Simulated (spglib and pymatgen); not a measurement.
## Nd$_{2}$Ni$_{2}$Sn in Immm

Space group Immm (No. 71); a = 4.3513 Å, b = 5.7098 Å, c = 8.5682 Å, α = β = γ = 90.00°

| atom | site | symmetry | x | y | z |
|---|---|---|---|---|---|
| Nd | 4j | mm2 | 0.0000 | 0.5000 | 0.2027 |
| Ni | 4h | m2m | 0.0000 | 0.2106 | 0.5000 |
| Sn | 2a | mmm | 0.0000 | 0.0000 | 0.0000 |

Problem. Generate every atomic position in the conventional cell.

Solution. 10 atoms, in fractional coordinates:

```
atom       x       y       z
----  ------  ------  ------
Nd    0.0000  0.5000  0.2027
Nd    0.0000  0.5000  0.7973
Nd    0.5000  0.0000  0.2973
Nd    0.5000  0.0000  0.7027
Ni    0.0000  0.2106  0.5000
Ni    0.0000  0.7894  0.5000
Ni    0.5000  0.2894  0.0000
Ni    0.5000  0.7106  0.0000
Sn    0.0000  0.0000  0.0000
Sn    0.5000  0.5000  0.5000
```

Coordinates from mp-1207129 of the Materials Project (computed, not measured). By spglib and pymatgen, symprec 0.01 Å.
